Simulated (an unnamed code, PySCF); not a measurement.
Series GeXY, Y = methyl, computed as singlets and as triplets. Gas-phase values, no solvent. One relaxed conformer stands for each flexible species; it need not be the lowest. Strings in code marks are SMILES.

Quantity: adiabatic spin-state energy, in kJ/mol.

Level 1: BLYP/cc-pVTZ // B3LYP-D3(BJ)/def2-TZVP (unnamed code)
Level 2: PBE-D3(BJ)/def2-TZVP // B3LYP-D3(BJ)/def2-TZVP (PySCF)
Level 3: PBE0/cc-pVTZ // B3LYP-D3(BJ)/def2-TZVP (unnamed code)
Level 4: PBE/6-31G* // B3LYP-D3(BJ)/def2-TZVP (PySCF)

```tsv
species	level 2	level 3	level 4
`[CH3][Ge][AlH2]`: multiplicity 3 minus multiplicity 1	11.82	5.04	13.22
`[CH3][Ge][OH]`: multiplicity 3 minus multiplicity 1	187.3	180.1	182.2
`[CH3][Ge][SiH3]`: multiplicity 3 minus multiplicity 1	74.5	64.4	74.2
`[BH2][Ge][CH3]`: multiplicity 3 minus multiplicity 1	28.12	23.20	27.91
`C=[CH][Ge][CH3]`: multiplicity 3 minus multiplicity 1	113.3	108.9	114.4
```

### Question
What does level 1 give for each?

### Answer

- `[CH3][Ge][AlH2]`: multiplicity 3 minus multiplicity 1: 26.77
- `[CH3][Ge][OH]`: multiplicity 3 minus multiplicity 1: 197.1
- `[CH3][Ge][SiH3]`: multiplicity 3 minus multiplicity 1: 88.5
- `[BH2][Ge][CH3]`: multiplicity 3 minus multiplicity 1: 42.8
- `C=[CH][Ge][CH3]`: multiplicity 3 minus multiplicity 1: 130.5
